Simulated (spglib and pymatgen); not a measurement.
A powder of ZnNiF6 is trigonal.

Simulated powder pattern, Fe Kα, λ = 1.93735 Å (kinematic, ideal powder, no thermal factors, no anomalous dispersion; the 18 strongest lines at most, above 1 %, up to 2θ = 90°):

```json
[
 {"2θ (°)": "31.81", "I/Imax (%)": "100"},
 {"2θ (°)": "44.07", "I/Imax (%)": "29"},
 {"2θ (°)": "47.09", "I/Imax (%)": "10.0"},
 {"2θ (°)": "54.38", "I/Imax (%)": "18"},
 {"2θ (°)": "57.95", "I/Imax (%)": "10"},
 {"2θ (°)": "66.46", "I/Imax (%)": "14"},
 {"2θ (°)": "73.32", "I/Imax (%)": "28"},
 {"2θ (°)": "77.79", "I/Imax (%)": "13"},
 {"2θ (°)": "78.85", "I/Imax (%)": "5.2"},
 {"2θ (°)": "85.40", "I/Imax (%)": "11"},
 {"2θ (°)": "87.56", "I/Imax (%)": "13"}
]
```

**Question.** What lattice and cell parameters give these lines?

**Answer.** Centring R, a = 4.8497 Å, b = 4.8497 Å, c = 13.0967 Å, α = 90.00°, β = 90.00°, γ = 120.00°. Lines: 31.81° (0 1 -1 2), 44.07° (1 0 -1 4), 47.09° (1 1 -2 0), 54.38° (1 1 -2 3)+(2 -1 -1 3), 57.95° (2 0 -2 2), 66.46° (0 2 -2 4), 73.32° (2 -1 -1 6)+(1 1 -2 6), 77.79° (3 -2 -1 2)+(1 2 -3 2), 78.85° (0 1 -1 8), 85.40° (3 -1 -2 4)+(2 1 -3 4), 87.56° (3 0 -3 0). The structure behind the pattern has space group R-3, hexagonal axes (No. 148); the lines alone need not fix it.

Structure: Materials Project mp-1391273, relaxed with DFT. Analysis: spglib and pymatgen, 0.01 Å.
